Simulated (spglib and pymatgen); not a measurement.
Film: Eu(CdSb)2, P-3m1 (No. 164), a = b = 4.7439 Å, c = 7.7045 Å, α = β = 90.00°, γ = 120.00°.

Substrate: GaAs, F-43m (No. 216), a = b = c = 5.7502 Å, α = β = γ = 90.00°; face (110).

Task: Find a small coincidence cell for low-index faces of Eu(CdSb)2 on GaAs (110), and its misfit.

Result: One answer among several that fit: lattice matching after Zur and McGill, cells up to 250 Å², about 3 % in length and 1 % in angle, strain as put on the film; geometry alone, chemistry at the interface ignored.

```csv
film face,film meshes,substrate meshes,area (Å²),side 1 (Å),side 2 (Å),angle (°),strain 1 (%),strain 2 (%)
(001),5,4,93.5,8.13,12.20,70.5,-1.0,-2.8
(100),none,–,–,–,–,–,–,–
(110),3,8,187.0,8.13,23.00,90.0,-1.0,-0.5
(012),none,–,–,–,–,–,–,–
```

GaAs: Coordinates from mp-2534 of the Materials Project (computed, not measured).

The structure is the DFT-relaxed one (GGA, GGA+U or r2SCAN) of Materials Project entry mp-19774. Analysis: spglib and pymatgen, 0.01 Å.
